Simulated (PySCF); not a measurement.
All values below come from B3LYP-D3(BJ)/def2-TZVP // r2SCAN-D4/def2-SVP run with PySCF 2.14.0. All species are isolated molecules in the gas phase. One relaxed conformer stands for a flexible species; it need not be the lowest. B3LYP has the VWN-RPA correlation part, as in Gaussian. 

Reference species: [Cd(OCH3)(F)] (neutral, multiplicity 1).

```
Item                                     Value
-------------------------------------  -------
charge on the central atom (Mulliken)   0.96 e
HOMO–LUMO gap                          5.14 eV
```

Changed species: [Cd(OCH3)(NH2)] (Y = NH2; the reference has Y = F).

**Question.** Predict the effect on the charge on the central atom (Mulliken) and HOMO–LUMO gap.

**Answer.** the charge on the central atom (Mulliken) decreases by 0.15 e, to 0.81 e; the HOMO–LUMO gap increases by 0.14 eV, to 5.28 eV.
